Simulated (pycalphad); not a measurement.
## Phase fractions of Zn-10.21Al (wt.%)

Computed with pycalphad from the COST 507 light-alloy database (1999), at 1 atm. The data set is of 1999 and partly superseded. Amounts are mole fractions of atoms. Kinetics are ignored, which matters at the lower temperatures.

| T (°C) | LIQUID | FCC_A1 | HCP_ZN |
|---|---|---|---|
| 477 | 1.000 | - | - |
| 427 | 0.986 | 0.014 | - |
| 377 | - | … | … |
| 327 | - | 0.575 | 0.425 |
| 277 | - | 0.237 | 0.763 |
| 227 | - | 0.227 | 0.773 |
| 177 | - | … | … |
| 127 | - | 0.220 | 0.780 |
| 77 | - | 0.218 | 0.782 |

**Question.** What belongs in the gaps?

**Answer.** 
- 377, FCC_A1: 0.622
- 377, HCP_ZN: 0.378
- 177, FCC_A1: 0.223
- 177, HCP_ZN: 0.777

FCC_A1 is fcc; HCP_ZN is hcp (Zn).
